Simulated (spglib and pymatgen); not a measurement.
## Zn₂Cr₃FeO₈ in R-3m

Space group R-3m, hexagonal axes (No. 166); a = b = 6.025 Å, c = 14.714 Å, α = β = 90.00°, γ = 120.00°

```tsv
atom	site	symmetry	x	y	z
Zn	6c	3m	0.0000	0.0000	0.1244
Cr	9e	.2/m	0.0000	0.5000	0.0000
Fe	3b	-3m	0.0000	0.0000	0.5000
O	6c	3m	0.0000	0.0000	0.2619
O	18h	.m	0.1812	0.3624	0.0790
```

Task: How many optical modes are there at Γ, of which symmetry, and which show in IR and Raman spectra?

Result: Point group -3m, 14 atoms in the primitive cell, 42 modes. Γ = 4A1g + A2g + 5Eg + 2A1u + 7A2u + 9Eu. Acoustic: A2u + Eu. IR active: 6A2u + 8Eu. Raman active: 4A1g + 5Eg. Silent: A2g + 2A1u. (Labels as in phonopy's character tables, standard setting.)

The structure is the DFT-relaxed one (GGA, GGA+U or r2SCAN) of Materials Project entry mp-1215741. Analysis: spglib and pymatgen, 0.01 Å.
